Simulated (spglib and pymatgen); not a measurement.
Sm5Tl3 in I4/mcm

Space group I4/mcm (No. 140); a = b = 12.4592 Å, c = 6.2983 Å, α = β = γ = 90.00°

| atom | site | symmetry | x | y | z |
|---|---|---|---|---|---|
| Sm | 16k | m.. | 0.0846 | 0.2182 | 0.0000 |
| Sm | 4b | -42m | 0.0000 | 0.5000 | 0.2500 |
| Tl | 8h | m.2m | 0.3394 | 0.1606 | 0.0000 |
| Tl | 4a | 422 | 0.0000 | 0.0000 | 0.2500 |

Q: List all atoms of the conventional cell.

A: 32 atoms, in fractional coordinates:

```tsv
atom	x	y	z
Sm	0.0846	0.2182	0.0000
Sm	0.0846	0.7818	0.5000
Sm	0.2182	0.0846	0.5000
Sm	0.2182	0.9154	0.0000
Sm	0.2818	0.4154	0.0000
Sm	0.2818	0.5846	0.5000
Sm	0.4154	0.2818	0.5000
Sm	0.4154	0.7182	0.0000
Sm	0.5846	0.2818	0.0000
Sm	0.5846	0.7182	0.5000
Sm	0.7182	0.4154	0.5000
Sm	0.7182	0.5846	0.0000
Sm	0.7818	0.0846	0.0000
Sm	0.7818	0.9154	0.5000
Sm	0.9154	0.2182	0.5000
Sm	0.9154	0.7818	0.0000
Sm	0.0000	0.5000	0.2500
Sm	0.0000	0.5000	0.7500
Sm	0.5000	0.0000	0.2500
Sm	0.5000	0.0000	0.7500
Tl	0.1606	0.3394	0.5000
Tl	0.1606	0.6606	0.0000
Tl	0.3394	0.1606	0.0000
Tl	0.3394	0.8394	0.5000
Tl	0.6606	0.1606	0.5000
Tl	0.6606	0.8394	0.0000
Tl	0.8394	0.3394	0.0000
Tl	0.8394	0.6606	0.5000
Tl	0.0000	0.0000	0.2500
Tl	0.0000	0.0000	0.7500
Tl	0.5000	0.5000	0.2500
Tl	0.5000	0.5000	0.7500
```

Coordinates from mp-1188446 of the Materials Project (computed, not measured). Worked out with spglib and pymatgen to 0.01 Å.
